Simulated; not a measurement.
CF3I, charge +1, doublet, at a GFN2-xTB geometry (a state made from the parent by changing its charge; the spin is typed, not shown lowest) (all electrons, no relativity). Base run: HF/3-21G.

The program was given this input:
Input for the program:
```yaml
crystal:
  periodic: [false, false, false]
  atoms:
    - {symbol: F, position_ang: [-1.79775199, 1.18889649, -0.24030352]}
    - {symbol: C, position_ang: [-1.51379715, -0.03285996, -0.03914968]}
    - {symbol: F, position_ang: [-1.79645323, -0.48453101, 1.11405492]}
    - {symbol: F, position_ang: [-1.73419829, -0.82002900, -1.01155405]}
    - {symbol: I, position_ang: [1.07619650, 0.02336097, 0.02783249]}
basis:
  gaussian:
    orbitals: 3-21G.json
hamiltonian:
  xc: hf
total_charge: 1
magnetization: {spin_polarized: true, initial_magnetization: 1}
```
The basis file holds 3-21G in the JSON format of the Basis Set Exchange.

Variants of this job, named by their change:

```
change                                          ΔE vs base (eV)
----------------------------------------------  ---------------
base                                                       0.00
symmetry_tolerance_ang = 0.01                              0.00
occupation = up:A':28 A'':15 down:A':28 A'':14            15.09
occupation = up:A':30 A'':13 down:A':28 A'':14             3.07
occupation = up:A':29 A'':14 down:A':28 A'':14             0.00
```
